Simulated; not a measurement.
Unnamed-code run on FePt (P4mm, 2 atoms in the cell): self-consistent single point.

Level of theory: PBE (plane waves, PAW; the unnamed code).

```yaml
crystal:
  lattice:
    - [2.73360, 0.00000, 0.00000]
    - [0.00000, 2.73360, 0.00000]
    - [0.00000, 0.00000, 3.72855]
  atoms:
    - { symbol: Fe, position: [0.00000, 0.00000, 0.01341], spin: 3.0 }
    - { symbol: Pt, position: [0.50000, 0.50000, 0.50000] }
```
(The spins are starting values, not results.)

Reference input (self-consistent single point, DFT, PBE, plane waves, default PAW files): basis.ecutwfc = 420 eV; kpoints.mp_grid.grid = 12 12 9; hamiltonian.xc = pbe; hamiltonian.pseudopotentials = {kind: paw} (the program's default PAW files); magnetization.spin_polarized = true; scf.occupations.method = gaussian; scf.occupations.width = 0.1 eV. This run's input differs from it in these lines:

Input for the unnamed code:
```diff
@@ -12,3 +12,3 @@
   mp_grid:
-    grid: [12, 12, 9]
+    grid: [9, 9, 7]
 hamiltonian:
@@ -22,3 +22,3 @@
     method: gaussian
-    width: 0.1 eV
+    width: 0.05 eV
 output:
```

The program printed (abridged):

```
SCF iter   1: F=—  HF=-17004.091867 eV  |F-HF|=—  |Δ(HF+E_count)|=         —  Δρ=6.97e-2 (↑4.15e-2 ↓6.97e-2)  dr2=4.41e0  dr2_m=1.04e-1  M=3.067 μB ∫|m|=3.135 μB  β_m=0.30  ethr=3.10e-3  ⟨swp⟩=4.9  Hψ=10324  notcnv=0
Mixer restart at iter 1: flushing history
all-band conjugate gradients solve this SCF's bands
preconditioner: auto → none
   [... lines left out ...]
SCF iter  11: F=—  HF=-17003.945899 eV  |F-HF|=—  |Δ(HF+E_count)|=   3.15e-8  Δρ=6.72e-6 (↑3.83e-6 ↓6.72e-6)  dr2=2.72e-8  dr2_m=3.59e-9  M=3.286 μB ∫|m|=3.466 μB  β_m=0.64  ethr=5.82e-10  ⟨swp⟩=2.0  Hψ=3786  notcnv=0  defer=162
SCF iter  12: F=-17003.945899 eV  HF=-17003.945899 eV  |F-HF|=2.40e-10  |Δ(HF+E_count)|=   9.55e-9  Δρ=1.30e-6 (↑9.85e-7 ↓1.30e-6)  dr2=5.48e-10  dr2_m=1.99e-10  M=3.286 μB ∫|m|=3.466 μB  ethr=8.01e-11  ⟨swp⟩=5.1  Hψ=9879  notcnv=0
SCF 1 converged in 12 iterations: F = -17003.945899 eV  dr2 = 5.48e-10
Magnetization: 3.2858 μB (18.6429 up, 15.3571 down)
Absolute magnetization: 3.4667 μB (∫|ρ↑−ρ↓|, with the PAW one-centre terms)
Spin contamination: 0.0967 ħ² per cell (⟨S²⟩ above its minimum at these occupations)
Per-site moments (μB) at R_I (Å): [(2.9854733548148547, 1.0935435105352196), (0.3649396715433578, 1.0935435105352196)]
Free energy (F): -17003.945899 eV
Internal energy: -17003.944728 eV  (E = F + TS)
E sigma→0 (E₀):  -17003.945313 eV
Entropy (-TS):   -0.001171 eV (-0.585 meV/atom)
Fermi energy:    20.351020 eV
--- Forces (eV/Å), atoms counted from 1 ---
  atom   1  Fe    -0.00000000    -0.00000000    -0.44226720
  atom   2  Pt     0.00000000     0.00000000     0.44226900
--- Stress (GPa, compression-positive) ---
        1.005571      -0.000000       0.000000
       -0.000000       1.005571      -0.000000
        0.000000      -0.000000       3.286586
  P = ⅓ Tr σ = 1.7659 GPa (17.659 kbar)
  The stress holds the Pulay correction. Without it, at fixed plane waves, as pw.x and ABINIT print it: P = 1.6819 GPa
```

The run converged in 12 iterations. Against the reference run the free energy rises by 1.2 meV/atom, the pressure stays near 1.77 GPa while the zz stress (positive for compression) goes from 2.54 to 3.29 GPa, the largest force moves little (0.433 to 0.442 eV/Å) and the size of the net moment hardly changes (1.65 to 1.64 μB/atom).

The starting cell has typed, rounded lattice constants, without a prior relaxation at this level. Its lattice was rescaled by up to half a per cent. One atom was moved a little off its site on purpose. The magnetic order is the one reached from the typed start; others were not searched systematically. The unnamed code's pressure includes its estimate of the finite-basis (Pulay) stress.
